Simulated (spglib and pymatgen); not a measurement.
## Zr$_{3}$AlN structure problem

Space group Cmcm (No. 63); a = 3.369 Å, b = 11.552 Å, c = 8.994 Å, α = β = γ = 90.00°

```
atom  site  symmetry       x       y       z
----  ----  --------  ------  ------  ------
Zr      4c       m2m  0.0000  0.0446  0.7500
Zr      8f       m..  0.0000  0.6268  0.0425
Al      4c       m2m  0.0000  0.2530  0.2500
N       4a     2/m..  0.0000  0.0000  0.0000
```

Task: Which reflections appear in the electron diffraction pattern down [111]?

Result: one of each Friedel pair, out to 0.92 1/Å (kinematic intensities, thin crystal, no double diffraction; above 0.5 % of the strongest):

```
hkl      g (1/Å)  d (Å)  I (%)
-------  -------  -----  -----
0 2 -2     0.282  3.548    1.2
1 -1 0     0.309  3.234    1.4
1 1 -2     0.381  2.626    100
1 -3 2     0.453  2.209     15
1 3 -4     0.594  1.682     33
2 -2 0     0.618  1.617    5.2
2 0 -2     0.634  1.577    3.9
1 -5 4     0.688  1.454    9.5
2 -4 2     0.722  1.384     38
2 2 -4     0.762  1.313    3.5
0 6 -6     0.845  1.183    2.9
3 -1 -2    0.922  1.085     14
```

Coordinates from mp-27898 of the Materials Project (computed, not measured). Worked out with spglib and pymatgen to 0.01 Å.
